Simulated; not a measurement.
## Relaxation of cell and atoms of TaGe (P1, 2 atoms in the cell) at several settings

```yaml
crystal:
  lattice:
    - [0.00000, 2.83697, 2.83697]
    - [2.83697, 0.00000, 2.83697]
    - [2.83697, 2.83697, 0.00000]
  atoms:
    - { symbol: Ge, position: [0.00604, 0.00202, 0.99999] }
    - { symbol: Ta, position: [0.49396, 0.49798, 0.50001] }
```

Base: LDA (PW92), default PAW files made with PBE run with an electronic-structure code. Its settings: basis.ecutwfc = 420 eV; kpoints.mp_grid.grid = 5 5 5; hamiltonian.xc = lda; hamiltonian.pseudopotentials = {kind: paw} (the program's default PAW files); scf.occupations.method = cold; scf.occupations.width = 0.2 eV. Starting volume 22.83 Å³ per atom.

Each line gives the change from the base single point and the result:

- relax: default → cell and atoms: pressure -0.03 GPa; largest force (vector length) 0.002 eV/Å; final cell a = 3.6459 Å, b = 3.6470 Å, c = 3.6472 Å, α = 60.04°, β = γ = 60.03°; final volume per atom 17.16 Å³; relaxation steps 6; free energy against the base single point -614.6 meV/atom.
- hamiltonian.xc: lda → pbesol; relax: default → cell and atoms [DFT, PBEsol, plane waves, default PAW files made with PBE]: pressure -0.02 GPa; final cell a = 3.6754 Å, b = 3.6757 Å, c = 3.6758 Å, α = β = γ = 60.01°; final volume per atom 17.56 Å³; relaxation steps 7.

The starting cell was generated: these elements placed on a structure prototype, without a prior relaxation; it need not be a known phase or ordering of this composition. Its atoms were displaced at random. Spin polarisation is off. The program's pressure includes its estimate of the finite-basis (Pulay) stress.

Left out of this page: 1 run of the series outside the window shown, repeating another row's setting, or not comparable.

Keys are those of the program.
